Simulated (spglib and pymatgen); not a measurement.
**Cs3CoCl5: a form to analyse**

Space group I4/mcm (No. 140); a = b = 9.298 Å, c = 14.448 Å, α = β = γ = 90.00°

| atom | site | symmetry | x | y | z |
|---|---|---|---|---|---|
| Cs | 4a | 422 | 0.0000 | 0.0000 | 0.2500 |
| Cs | 8h | m.2m | 0.3347 | 0.1653 | 0.0000 |
| Co | 4b | -42m | 0.0000 | 0.5000 | 0.2500 |
| Cl | 4c | 4/m.. | 0.0000 | 0.0000 | 0.0000 |
| Cl | 16l | ..m | 0.1378 | 0.3622 | 0.1574 |

Task: List the strongest reflections for Ag Kα radiation (λ = 0.560885 Å).

Result: Simulated powder pattern, Ag Kα, λ = 0.560885 Å (kinematic, ideal powder, no thermal factors, no anomalous dispersion; the 30 strongest lines at most, above 1 %, up to 2θ = 30°):

```tsv
2θ (°)	d (Å)	I/Imax (%)	hkl
8.05	3.996	34	(211)
8.23	3.909	67	(202)
8.91	3.612	28	(004)
9.79	3.287	26	(220)
10.22	3.147	100	(213)
10.95	2.940	45	(310)
13.25	2.431	23	(224)
13.57	2.373	15	(215)
14.13	2.280	15	(314)
14.46	2.228	13	(411)
14.56	2.213	13	(402)
15.07	2.138	18	(206)
15.37	2.097	12	(332)
15.50	2.079	18	(420)
15.79	2.042	17	(413)
17.32	1.863	7.3	(316)
17.91	1.802	19	(424)
18.15	1.778	7.7	(415)
19.31	1.672	17	(406)
19.65	1.644	7.9	(440)
19.87	1.625	18	(523)
19.93	1.621	13	(336)
20.85	1.550	11	(600)
21.00	1.539	8.0	(318)
21.59	1.498	11	(219)
22.17	1.459	8.2	(534)
22.45	1.441	9.7	(622)
22.71	1.424	12	(604)
23.74	1.363	8.6	(428)
27.59	1.176	7.5	(608)
```

The structure is the DFT-relaxed one (GGA, GGA+U or r2SCAN) of Materials Project entry mp-1105622. Worked out with spglib and pymatgen to 0.01 Å.
